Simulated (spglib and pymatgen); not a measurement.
## TbGa$_{4}$Ni: one structure

Space group Cmcm (No. 63); a = 4.1424 Å, b = 15.2598 Å, c = 6.5514 Å, α = β = γ = 90.00°

```
atom  site  symmetry       x       y       z
----  ----  --------  ------  ------  ------
Tb      4c       m2m  0.0000  0.1184  0.7500
Ga      4b     2/m..  0.0000  0.5000  0.0000
Ga      4c       m2m  0.0000  0.0718  0.2500
Ga      8f       m..  0.0000  0.6853  0.0515
Ni      4c       m2m  0.0000  0.2250  0.2500
```

Question: Compute the powder pattern for neutron radiation (λ = 1.5401 Å).

Answer: Simulated powder pattern, neutron, λ = 1.5401 Å (kinematic, ideal powder, no thermal factors, coherent scattering alone; the 30 strongest lines at most, above 1 %, up to 2θ = 90°):

| 2θ (°) | I/Imax (%) | hkl |
|---|---|---|
| 11.58 | 18 | (020) |
| 35.39 | 100 | (112) |
| 36.53 | 41 | (150) |
| 37.91 | 32 | (061) |
| 39.11 | 46 | (151) |
| 39.24 | 16 | (132) |
| 43.65 | 58 | (200) |
| 45.08 | 47 | (062) |
| 46.13 | 19 | (152) |
| 47.05 | 12 | (170) |
| 47.38 | 34 | (113) |
| 50.48 | 12 | (133) |
| 56.09 | 23 | (004) |
| 59.17 | 30 | (261) |
| 64.36 | 9.9 | (173) |
| 64.55 | 53 | (262) |
| 65.93 | 11 | (192) |
| 68.81 | 11 | (154) |
| 71.66 | 25 | (1 11 0) |
| 73.32 | 12 | (1 11 1)+(282) |
| 73.65 | 31 | (204) |
| 74.36 | 14 | (193) |
| 74.79 | 30 | (312) |
| 75.48 | 13 | (350) |
| 76.16 | 16 | (174) |
| 77.11 | 16 | (351) |
| 82.77 | 16 | (065) |
| 82.87 | 16 | (313) |
| 83.52 | 23 | (155) |
| 88.97 | 21 | (0 12 3)+(372) |

Structure: Materials Project mp-1102206, relaxed with DFT. (spglib and pymatgen; tolerance 0.01 Å.)
